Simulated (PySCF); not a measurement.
Gas-phase reaction: 3 Te(CH₃)₂ + 2 C ⇌ 3 H₂Te + 4 C₂H₃ (vinyl)

Method: PySCF energies (xtb for GFN2) plus ideal-gas RRHO corrections (1 bar). † marks an energy on the PBE0/def2-TZVP geometry and frequencies; other levels use their own. Open shells (unrestricted): C (multiplicity 3), C₂H₃ (vinyl) (multiplicity 2); the rest are closed-shell singlets. GFN2 has no spin-polarisation term. Spin-orbit splitting is ignored; it lowers the true energy and changes the entropy of C. Te: scalar-relativistic def2 core potential, no spin-orbit coupling.

| level | ΔH°(298 K), kJ |
|---|---|
| GFN2-xTB | (withheld) |
| PBE/def2-SVP | (withheld) |
| PBE/def2-TZVP† | -217 |
| LDA/def2-TZVP† | -205 |
| ωB97X-V/def2-TZVP† | -93 |

Question: Fill in the missing entries.

Answer: 
- GFN2-xTB, ΔH°(298 K), kJ: -486
- PBE/def2-SVP, ΔH°(298 K), kJ: -245
